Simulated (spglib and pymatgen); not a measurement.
Simulated powder pattern, Cu Kα1, λ = 1.54056 Å (kinematic, ideal powder, no thermal factors, no anomalous dispersion; the 14 strongest lines at most, above 1 %, up to 2θ = 90°):

```
2θ (°)  I/Imax (%)
------  ----------
21.29           34
21.64           61
21.85          100
23.21           37
30.18           26
31.70           25
38.66           34
40.40           44
41.36           80
42.94           92
43.49           48
51.06           32
58.71           26
66.69           32
```

Problem. To which candidate does the pattern belong?
(A) Li3AlF6, C2/c (No. 15), a = 14.0166 Å, b = 8.3412 Å, c = 9.7380 Å, α = γ = 90.00°, β = 95.05°
(B) Li2BeF4, R-3, hexagonal axes (No. 148), a = b = 13.2253 Å, c = 8.8369 Å, α = β = 90.00°, γ = 120.00°
(C) Li3AlF6, Pna2₁ (No. 33), a = 9.3996 Å, b = 8.1516 Å, c = 4.8326 Å, α = β = γ = 90.00°

Solution. A, Li3AlF6, C2/c (No. 15), a = 14.0166 Å, b = 8.3412 Å, c = 9.7380 Å, α = γ = 90.00°, β = 95.05°

Other candidates: Li2BeF4, DFT-relaxed, Materials Project mp-4622; Li3AlF6, DFT-relaxed, Materials Project mp-556020.

Structure: Materials Project mp-15254, relaxed with DFT. Analysis: spglib and pymatgen, 0.01 Å.
